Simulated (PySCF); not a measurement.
Ge2H5, SMILES [GeH2][GeH3] (connectivity only; charge and spin as stated), charge +1, multiplicity 1. Heavy atoms are numbered as in [GeH2:1][GeH3:2]. Hydrogens are named by the atom that carries them.

Geometry: B3LYP-D3(BJ)/def2-TZVP. The multiplicity is an assumed one; other spin states were not compared. The isomer is the one that the SMILES or the coordinates give; other isomers of the formula were not compared.

Calculation: HF/pcSseg-1 run with PySCF.

GIAO shieldings, no solvent; atoms alike by connectivity are averaged. δ = σ(ref) − σ: ⁷³Ge against GeH4 (σ = 1776.1 ppm); ¹H against TMS (σ = 31.99 ppm), references at their B3LYP-D3(BJ)/def2-TZVP geometries, non-relativistic.

```json
[
 {"atoms": "Ge1 (GeH2)", "nucleus": "⁷³Ge", "count": "1", "δ (ppm)": "…"},
 {"atoms": "Ge2 (GeH3)", "nucleus": "⁷³Ge", "count": "1", "δ (ppm)": "…"},
 {"atoms": "H on Ge1", "nucleus": "¹H", "count": "2", "δ (ppm)": "9.89"},
 {"atoms": "H on Ge2", "nucleus": "¹H", "count": "3", "δ (ppm)": "5.16"}
]
```

Problem. Some entries are withheld; supply them. (Estimate from the structure and the level; the computed values follow.)

Solution. 
- Ge1 (GeH2), δ (ppm): 1266.5
- Ge2 (GeH3), δ (ppm): 43.3
